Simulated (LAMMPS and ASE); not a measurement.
Interatomic potentials scored against PBE on 8 thermal frames of Al13Cu3 melt or glass, 64 atoms, from DFT MD at 1020 K and 10 GPa (started from the melt; by its diffusion the run was liquid).

Reference: DFT, PBE, plane waves, the unnamed code's default PAW set, run with the unnamed code at one k-point, whose own sampling error enters the misses (most for metals); rms force 0.80 eV/Å, static pressure 9.9 GPa, which carries the basis error of a finite cutoff. Potentials ran in LAMMPS and ASE. The MPtrj networks were trained on PBE and PBE+U, and their training set holds relaxations of crystals, many of these compositions among them. Potentials trained on another functional, or fitted to measurement, also carry the gap between that and the reference.

- EAM-type AlCu.eam.alloy: classical MD, LAMMPS pair style eam/alloy, file AlCu.eam.alloy
- EMT: effective-medium theory as shipped with ASE
- SevenNet-l3i5: SevenNet-l3i5, trained on MPtrj
- SevenNet-0: SevenNet-0, trained on MPtrj
- bond-order AlCu.bop.table: classical MD, LAMMPS pair style bop, file AlCu.bop.table
- EAM-type AlCu.adp: classical MD, LAMMPS pair style adp, file AlCu.adp
- CHGNet r2SCAN: CHGNet transfer-learned on r2SCAN data
- MEAM AlSiMgCuFe.meam: classical MD, LAMMPS pair style meam, file AlSiMgCuFe.meam
- CHGNet 0.3.0: CHGNet 0.3.0, trained on MPtrj (PBE and PBE+U)

```csv
potential,force RMSE (eV/Å),RMSE over rms force,force correlation,relative energy RMSE (meV/atom),static pressure miss (GPa)
EAM-type AlCu.eam.alloy,0.32,0.40,0.92,7.0,+0.6
EMT,0.37,0.46,0.89,8.6,-4.0
SevenNet-l3i5,0.13,0.17,0.99,3.3,+0.0
SevenNet-0,0.15,0.19,___,3.7,+0.6
bond-order AlCu.bop.table,0.47,0.59,0.81,10,___
EAM-type AlCu.adp,0.53,0.67,0.82,16,-7.1
CHGNet r2SCAN,0.36,0.46,___,6.6,-5.5
MEAM AlSiMgCuFe.meam,0.63,0.79,0.81,13,-3.4
CHGNet 0.3.0,0.14,0.18,___,4.9,+0.4
```

Problem. What belongs in the gaps?

Solution. 
- CHGNet 0.3.0, force correlation: 0.98
- SevenNet-0, force correlation: 0.98
- CHGNet r2SCAN, force correlation: 0.97
- bond-order AlCu.bop.table, static pressure miss (GPa): -9.4
